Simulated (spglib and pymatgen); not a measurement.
## TlS structure problem

An unreduced description of a crystal follows.

```
TlS
1.0
   -1.99090     5.54162    -2.86185
    2.49683     4.89243     3.56276
    6.53213     0.33782     0.28380
S Tl
4 4
Cartesian
  4.40244   4.29234   2.32482
 -0.10364   2.70260  -1.01241
  2.87182   5.54036  -1.29239
  5.96821   7.33402   0.02675
  3.41119   7.57584   0.18692
  3.15823   2.35882  -0.16353
 -1.10329   4.96072  -1.73636
  1.14058   4.63612   1.47595
```

Task: Reduce this cell to its standard setting and name the space group.

Result: Tetragonal, point group 4/mmm, Pearson symbol tI16; the primitive cell holds 8 atoms. Sites, in one of the equivalent choices of origin:

Space group I4/mcm (No. 140); a = 7.864 Å, b = 7.864 Å, c = 6.912 Å, α = 90.00°, β = 90.00°, γ = 90.00°

```
atom  site  symmetry       x       y       z
----  ----  --------  ------  ------  ------
Tl      4a       422  0.0000  0.0000  0.2500
Tl      4b      -42m  0.0000  0.5000  0.2500
S       8h      m.2m  0.3285  0.1715  0.0000
```

Coordinates from mp-322 of the Materials Project (computed, not measured). Analysis: spglib and pymatgen, 0.01 Å.
